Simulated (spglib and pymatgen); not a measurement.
```cif
data_Cl24Cs8Er4Rb4
_chemical_formula_sum 'Cs8 Rb4 Er4 Cl24'
_space_group_name_H-M_alt 'Fm-3m'
_space_group_IT_number 225
_space_group_name_Hall '-F 4 2 3'
_cell_length_a 11.52834
_cell_length_b 11.52834
_cell_length_c 11.52834
_cell_angle_alpha 90.000
_cell_angle_beta 90.000
_cell_angle_gamma 90.000
loop_
_atom_site_label
_atom_site_type_symbol
_atom_site_symmetry_multiplicity
_atom_site_Wyckoff_symbol
_atom_site_fract_x
_atom_site_fract_y
_atom_site_fract_z
_atom_site_occupancy
Cs1 Cs 8 c 0.25000 0.25000 0.25000 1
Rb1 Rb 4 b 0.50000 0.50000 0.50000 1
Er1 Er 4 a 0.00000 0.00000 0.00000 1
Cl1 Cl 24 e 0.00000 0.00000 0.22705 1
```

Task: How many optical modes are there at Γ, of which symmetry, and which show in IR and Raman spectra?

Result: Point group m-3m, 10 atoms in the primitive cell, 30 modes. Γ = A1g + Eg + T1g + 2T2g + 5T1u + T2u. Acoustic: T1u. IR active: 4T1u. Raman active: A1g + Eg + 2T2g. Silent: T1g + T2u. (Labels as in phonopy's character tables, standard setting.)

The structure is the DFT-relaxed one (GGA, GGA+U or r2SCAN) of Materials Project entry mp-1112127. By spglib and pymatgen, symprec 0.01 Å.
